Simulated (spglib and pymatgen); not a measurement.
**Ge2S3I2 structure problem**

Space group P-3 (No. 147); a = b = 11.3356 Å, c = 10.0121 Å, α = β = 90.00°, γ = 120.00°

| atom | site | symmetry | x | y | z |
|---|---|---|---|---|---|
| Ge | 6g | 1 | 0.2816 | 0.4701 | 0.2298 |
| Ge | 2d | 3.. | 0.6667 | 0.3333 | 0.0532 |
| S | 6g | 1 | 0.1209 | 0.5101 | 0.3138 |
| S | 6g | 1 | 0.2783 | 0.4540 | 0.0066 |
| I | 6g | 1 | 0.2179 | 0.2345 | 0.3124 |
| I | 2d | 3.. | 0.6667 | 0.3333 | 0.3051 |

Primitive lattice vectors (Å):
```
11.3356   0.0000   0.0000
-5.6678   9.8169   0.0000
 0.0000   0.0000  10.0121
```

Question: Compute the reciprocal basis b1, b2, b3 (a_i·b_j = 2π δ_ij).

Answer: rows in 1/Å:
```
0.5543  0.3200  0.0000
0.0000  0.6400  0.0000
0.0000  0.0000  0.6276
```

Zone volume 0.2226 Å⁻³.

Question: Reduce the Γ-centred 3×3×3 Monkhorst–Pack mesh by symmetry and time reversal: how many points are left?

Answer: 8 of 27.

Question: Which high-symmetry points and path would a band plot use?

Answer: One answer among several that fit: the path of Hinuma et al. (seekpath, lattice type hP1): Γ–M, M–K, K–Γ, Γ–A, A–L, L–H, H–A, L–M, H–K, K–H_2.

```csv
point,k1,k2,k3
Γ,0.0000,0.0000,0.0000
M,0.5000,0.0000,0.0000
K,0.3333,0.3333,0.0000
A,0.0000,0.0000,0.5000
L,0.5000,0.0000,0.5000
H,0.3333,0.3333,0.5000
H_2,0.3333,0.3333,-0.5000
```

Structure: Materials Project mp-27928, relaxed with DFT. (spglib and pymatgen; tolerance 0.01 Å.)
